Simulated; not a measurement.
A periodic cell of ZnSe (wurtzite, the less common polytype) whose third vector is tilted, so that it holds one planar fault; atoms relaxed along the normal.

```yaml
crystal:
  lattice:
    - [7.01027, 0.00000, 0.00000]
    - [0.00000, 7.78256, 0.00000]
    - [0.00000, 2.79874, 13.82797]
  atoms:
    - { symbol: Zn, position: [0.00000, 0.23651, 0.09459] }
    - { symbol: Se, position: [0.33333, 0.33349, 0.08014] }
    - { symbol: Zn, position: [0.33333, 0.38740, 0.91691] }
    - { symbol: Se, position: [0.00000, 0.48175, 0.90976] }
    - { symbol: Zn, position: [0.50000, 0.88740, 0.91691] }
    - { symbol: Se, position: [0.83333, 0.98175, 0.90976] }
    - { symbol: Zn, position: [0.83333, 0.73651, 0.09459] }
    - { symbol: Se, position: [0.50000, 0.83349, 0.08014] }
    - { symbol: Zn, position: [0.00000, 0.42092, 0.33389] }
    - { symbol: Se, position: [0.33333, 0.52171, 0.30880] }
    - { symbol: Zn, position: [0.33333, 0.82526, 0.22384] }
    - { symbol: Se, position: [0.00000, 0.93255, 0.18070] }
    - { symbol: Zn, position: [0.50000, 0.32526, 0.22384] }
    - { symbol: Se, position: [0.83333, 0.43255, 0.18070] }
    - { symbol: Zn, position: [0.83333, 0.92092, 0.33389] }
    - { symbol: Se, position: [0.50000, 0.02171, 0.30880] }
    - { symbol: Zn, position: [0.00000, 0.60434, 0.57591] }
    - { symbol: Se, position: [0.33333, 0.70802, 0.54281] }
    - { symbol: Zn, position: [0.33333, 0.01175, 0.45734] }
    - { symbol: Se, position: [0.00000, 0.11577, 0.42330] }
    - { symbol: Zn, position: [0.50000, 0.51175, 0.45734] }
    - { symbol: Se, position: [0.83333, 0.61577, 0.42330] }
    - { symbol: Zn, position: [0.83333, 0.10434, 0.57591] }
    - { symbol: Se, position: [0.50000, 0.20802, 0.54281] }
    - { symbol: Zn, position: [0.00000, 0.78705, 0.81994] }
    - { symbol: Se, position: [0.33333, 0.89444, 0.77649] }
    - { symbol: Zn, position: [0.33333, 0.19828, 0.69073] }
    - { symbol: Se, position: [0.00000, 0.29937, 0.66484] }
    - { symbol: Zn, position: [0.50000, 0.69828, 0.69073] }
    - { symbol: Se, position: [0.83333, 0.79937, 0.66484] }
    - { symbol: Zn, position: [0.83333, 0.28705, 0.81994] }
    - { symbol: Se, position: [0.50000, 0.39444, 0.77649] }
```

k-points: Γ-centred 4×4×2 mesh; occupations: Fermi-Dirac, 0.050 eV; spin polarisation not allowed. Spin-orbit coupling is left out.

Question: By how much is the crystal slipped, and what fault energy does PBE run with an electronic-structure code give against the unslipped cell?

Answer: On the pyramidal II {11-22} plane the upper crystal moved by 5/18 of 1/3<11-23>, a shift of (0.00, 2.16) Å; the fault energy is 1200 mJ/m² at the held height of the stack.
